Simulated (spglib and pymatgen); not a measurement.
```cif
data_Ce4Ni2Pt2Sn4
_chemical_formula_sum 'Ce4 Ni2 Sn4 Pt2'
_space_group_name_H-M_alt 'Pmc21'
_space_group_IT_number 26
_space_group_name_Hall 'P 2c -2'
_cell_length_a 4.57705
_cell_length_b 7.91619
_cell_length_c 7.38146
_cell_angle_alpha 90.000
_cell_angle_beta 90.000
_cell_angle_gamma 90.000
loop_
_atom_site_label
_atom_site_type_symbol
_atom_site_symmetry_multiplicity
_atom_site_Wyckoff_symbol
_atom_site_fract_x
_atom_site_fract_y
_atom_site_fract_z
_atom_site_occupancy
Ce1 Ce 2 b 0.50000 0.44663 0.48406 1
Ce2 Ce 2 a 0.00000 0.05473 0.51264 1
Ni1 Ni 2 a 0.00000 0.66237 0.29311 1
Sn1 Sn 2 b 0.50000 0.17488 0.81675 1
Sn2 Sn 2 a 0.00000 0.34572 0.17557 1
Pt1 Pt 2 b 0.50000 0.15973 0.21787 1
```

### Question
How many optical modes are there at Γ, of which symmetry, and which show in IR and Raman spectra?

### Answer
Point group mm2, 12 atoms in the primitive cell, 36 modes. Γ = 12A1 + 6A2 + 6B1 + 12B2. Acoustic: A1 + B1 + B2. IR active: 11A1 + 5B1 + 11B2. Raman active: 11A1 + 6A2 + 5B1 + 11B2. Silent: none. (Labels as in phonopy's character tables, standard setting.)

### Question
Which tensor components does the point group allow?

### Answer
```
Property                                                                               Result
------------------------  -------------------------------------------------------------------
Point group                                                                               mm2
Centre of inversion                                                                        no
Chiral (Sohncke) group                                                                     no
Spontaneous polarisation                                                allowed, components z
Dielectric tensor                                       3 independent; non-zero ε11, ε22, ε33
Piezoelectric tensor                          5 independent; non-zero d15, d24, d31, d32, d33
Elastic tensor            9 independent; non-zero C11, C12, C13, C22, C23, C33, C44, C55, C66
```

(Cartesian frame: a along x, b in the xy plane; Voigt indices.)

The structure is the DFT-relaxed one (GGA, GGA+U or r2SCAN) of Materials Project entry mp-1227353. Analysis: spglib and pymatgen, 0.01 Å.
